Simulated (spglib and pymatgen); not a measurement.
**Yb$_{4}$As$_{6}$Rh$_{7}$ in Im-3m**

Space group Im-3m (No. 229); a = b = c = 8.3523 Å, α = β = γ = 90.00°

```json
[
 {"atom": "Yb", "site": "8c", "symmetry": ".-3m", "x": "0.2500", "y": "0.2500", "z": "0.2500"},
 {"atom": "As", "site": "12e", "symmetry": "4m.m", "x": "0.0000", "y": "0.0000", "z": "0.3202"},
 {"atom": "Rh", "site": "12d", "symmetry": "-4m.2", "x": "0.0000", "y": "0.2500", "z": "0.5000"},
 {"atom": "Rh", "site": "2a", "symmetry": "m-3m", "x": "0.0000", "y": "0.0000", "z": "0.0000"}
]
```

### Question
How many optical modes are there at Γ, of which symmetry, and which show in IR and Raman spectra?

### Answer
Point group m-3m, 17 atoms in the primitive cell, 51 modes. Γ = A1g + A2g + 2Eg + 2T1g + 2T2g + A2u + Eu + 7T1u + 3T2u. Acoustic: T1u. IR active: 6T1u. Raman active: A1g + 2Eg + 2T2g. Silent: A2g + 2T1g + A2u + Eu + 3T2u. (Labels as in phonopy's character tables, standard setting.)

The structure is the DFT-relaxed one (GGA, GGA+U or r2SCAN) of Materials Project entry mp-22062. Analysis: spglib and pymatgen, 0.01 Å.
